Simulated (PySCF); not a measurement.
Gas-phase reaction: CH2NH + C3H6 (propylene) → CH3CN + C2H6

Computed with PySCF and rigid-rotor harmonic-oscillator thermochemistry at 1 bar. † marks an energy on the PBE0/def2-TZVP geometry and frequencies; other levels use their own. 6-31G* has spherical d functions here. All species are closed-shell singlets. B3LYP is the form with VWN-RPA correlation. CH2NH: computed as isolated molecules; such fragments, hydroxides, amides, oligomers or adducts are transient or little studied in the gas. The harmonic model lacks anharmonicity and excited electronic states, which grow with temperature; levels with a mode under 35 cm⁻¹ are left out. Internal rotation in C3H6 (propylene), C2H6 is treated as a harmonic vibration of one conformer, which makes the entropy rough.

ΔH° and ΔS° at 298 K: B3LYP/6-31G* -130 kJ, -22 J/K; HF/6-31G* -148 kJ, -22 J/K; HF/def2-TZVP† -128 kJ, -22 J/K; PBE/def2-TZVP† -114 kJ, -22 J/K; PBE0/def2-SVP† -120 kJ, -22 J/K.

Question: With the heat capacities included, give log10 K (1 bar) at 800, 1400, 1600, 1800, 2000 K from B3LYP/6-31G*, HF/6-31G*, HF/def2-TZVP†, PBE/def2-TZVP†, PBE0/def2-SVP†.

Answer: 
| T (K) | B3LYP/6-31G* | HF/6-31G* | HF/def2-TZVP† | PBE/def2-TZVP† | PBE0/def2-SVP† |
|---|---|---|---|---|---|
| 800 | 7.4 | 8.5 | 7.3 | 6.3 | 6.7 |
| 1400 | 3.7 | 4.4 | 3.7 | 3.1 | 3.3 |
| 1600 | 3.1 | 3.7 | 3.0 | 2.6 | 2.8 |
| 1800 | 2.6 | 3.2 | 2.6 | 2.2 | 2.3 |
| 2000 | 2.2 | 2.7 | 2.2 | 1.8 | 2.0 |
